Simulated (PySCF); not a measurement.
Gas-phase reaction: 3 SnH4 + C6H6 + 6 CH3 ⇌ 3 Sn(CH3)4

Computed with PySCF and rigid-rotor harmonic-oscillator thermochemistry at 1 bar. † marks an energy on the PBE0/def2-TZVP geometry and frequencies. Open shells (unrestricted): CH3 (multiplicity 2); the rest are closed-shell singlets. Sn: scalar-relativistic def2 core potential, no spin-orbit coupling.

ωB97M-V/def2-TZVP† gives ΔH°(298 K) = -1463 kJ.

Question: What do M06-2X/def2-TZVP†, r2SCAN/def2-TZVP†, LDA/def2-TZVP† give?

Answer: M06-2X/def2-TZVP†: -1527 kJ; r2SCAN/def2-TZVP†: -1335 kJ; LDA/def2-TZVP†: -1677 kJ. For scale, ΔH°(298 K) is -1463 kJ at this level, -1477 kJ at ωB97X-V/def2-TZVP†, and runs from -1677 to -897 kJ over the 16 levels computed.
